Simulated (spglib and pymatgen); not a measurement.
Space group R-3m, hexagonal axes (No. 166); a = b = 4.5809 Å, c = 24.3192 Å, α = β = 90.00°, γ = 120.00°

```json
[
 {"atom": "Nd", "site": "3a", "symmetry": "-3m", "x": "0.0000", "y": "0.0000", "z": "0.0000"},
 {"atom": "Tl", "site": "3b", "symmetry": "-3m", "x": "0.0000", "y": "0.0000", "z": "0.5000"},
 {"atom": "Te", "site": "6c", "symmetry": "3m", "x": "0.0000", "y": "0.0000", "z": "0.2595"}
]
```

In the conventional cell, repeated periodically, the Te atom at (0.0000, 0.0000, 0.2595) of the first cell is removed; no atom relaxes.

Task: Which space group has the crystal after this change?

Result: Trigonal, point group 3m (order 6, from 12), Pearson symbol hP11. (No energy is implied.) Sites in one of the equivalent settings:

Space group P3m1 (No. 156); a = b = 4.581 Å, c = 24.319 Å, α = β = 90.00°, γ = 120.00°

```
atom  site  symmetry       x       y       z
----  ----  --------  ------  ------  ------
Nd      1a       3m.  0.0000  0.0000  0.0000
Tl      1c       3m.  0.6667  0.3333  0.8333
Te      1a       3m.  0.0000  0.0000  0.7405
Te      1b       3m.  0.3333  0.6667  0.9262
Nd      1c       3m.  0.6667  0.3333  0.3333
Tl      1b       3m.  0.3333  0.6667  0.1667
Te      1c       3m.  0.6667  0.3333  0.0738
Nd      1b       3m.  0.3333  0.6667  0.6667
Tl      1a       3m.  0.0000  0.0000  0.5000
Te      1b       3m.  0.3333  0.6667  0.4072
Te      1c       3m.  0.6667  0.3333  0.5928
```

Coordinates from mp-999319 of the Materials Project (computed, not measured). Analysis: spglib and pymatgen, 0.01 Å.
